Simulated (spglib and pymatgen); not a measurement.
## Tb4Ga21Ni10 structure problem

An unreduced description of a crystal follows.

```xyz
35
Lattice="1.3851 -9.0347 -5.4151 5.4819 -15.6364 -12.6610 12.1741 -12.8297 0.9818" Properties=species:S:1:pos:R:3 pbc="T T T"
Ga    14.3683   -30.1730   -15.0428
Ga    16.1591   -32.3382   -15.2679
Ga     4.5701   -11.1187    -4.2329
Ga     5.0572   -14.4172    -7.8952
Ga    10.4266   -25.3317   -14.4474
Ga    10.0192   -17.6953    -4.9020
Ga    11.7789   -23.8445   -10.4677
Ga     3.2942   -11.4422    -6.5528
Ga     7.2633   -14.3295    -4.5110
Ga     6.1315   -17.4946   -10.3938
Ga     9.3611   -18.6887    -7.1970
Ga     7.2147   -20.7027   -13.0529
Ga     8.2890   -23.7800   -15.5515
Ga    12.7751   -21.0610    -5.2929
Ga    15.0937   -25.6952    -8.0175
Ga    11.1519   -20.8539    -7.4221
Ga    17.4787   -34.5540   -16.2582
Ga     8.0416   -16.4729    -6.2067
Ga    16.8376   -30.4879   -11.8038
Ga    13.7413   -27.1824   -11.9972
Ga     8.6826   -20.5390   -10.6611
Ni     2.5005    -9.4937    -5.1388
Ni     5.3638   -13.0672    -5.6469
Ni     7.9231   -18.6048    -9.2155
Ni    13.6120   -25.5938   -10.0775
Ni     5.4230   -19.5924   -14.2312
Ni     6.5975   -16.3934    -8.2401
Ni    14.8839   -29.0797   -12.8261
Ni     6.7487   -21.8039   -15.2066
Ni    10.6363   -21.9472    -9.6387
Ni    11.9083   -25.4331   -12.3874
Tb    13.2143   -23.1743    -7.4510
Tb     9.3405   -22.8404   -12.7451
Tb     4.0057   -15.3568   -10.7015
Tb    12.3059   -27.8526   -15.0139
```

Task: Determine the space group and list the independent atoms.

Result: Monoclinic, point group 2/m, Pearson symbol mS70; the primitive cell holds 35 atoms. Sites, in one of the equivalent choices of origin:

Space group C2/m (No. 12); a = 20.8530 Å, b = 4.0773 Å, c = 15.4528 Å, α = γ = 90.00°, β = 123.94°

```
atom  site  symmetry       x       y       z
----  ----  --------  ------  ------  ------
Tb      4i         m  0.1198  0.0000  0.3340
Tb      4i         m  0.2710  0.5000  0.1766
Ga      4i         m  0.0400  0.5000  0.3689
Ga      4i         m  0.2012  0.0000  0.0033
Ga      4i         m  0.2974  0.0000  0.4967
Ga      4i         m  0.1160  0.0000  0.5516
Ga      4i         m  0.3856  0.0000  0.2982
Ga      4i         m  0.2479  0.0000  0.2947
Ga      4i         m  0.3979  0.0000  0.0027
Ga      4i         m  0.0059  0.0000  0.0905
Ga      4i         m  0.0647  0.0000  0.7957
Ga      2d       2/m  0.0000  0.5000  0.5000
Ga      4i         m  0.1273  0.5000  0.1960
Ni      4i         m  0.0017  0.5000  0.1854
Ni      4i         m  0.1331  0.0000  0.1049
Ni      4i         m  0.2485  0.0000  0.6138
Ni      4i         m  0.3474  0.0000  0.1137
Ni      4i         m  0.0244  0.0000  0.6073
```

The structure is the DFT-relaxed one (GGA, GGA+U or r2SCAN) of Materials Project entry mp-1203178. Analysis: spglib and pymatgen, 0.01 Å.
